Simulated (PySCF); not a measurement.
Gas-phase reaction: SiH2(NH2)2 → HSiNH2 + NH3

Energies from PySCF (xtb for GFN2), thermal terms from the rigid-rotor harmonic-oscillator model, ideal gas at 1 bar. † marks an energy on the PBE0/def2-TZVP geometry and frequencies; other levels use their own. CCSD(T) freezes the core. All species are closed-shell singlets. SiH2(NH2)2, HSiNH2: computed as isolated molecules; such fragments, hydroxides, amides, oligomers or adducts are transient or little studied in the gas. CCSD(T) isn't extrapolated to the basis-set limit.

PBE0/def2-QZVP† gives ΔH°(298 K) = 215 kJ.

Question: What do GFN2-xTB, PBE0/def2-TZVP, CCSD(T)/def2-TZVPP† give?

Answer: GFN2-xTB: 269 kJ; PBE0/def2-TZVP: 217 kJ; CCSD(T)/def2-TZVPP†: 211 kJ. For scale, ΔH°(298 K) is 215 kJ at this level, 214 kJ at ωB97M-V/def2-TZVP†, and runs from 182 to 269 kJ over the 20 levels computed.
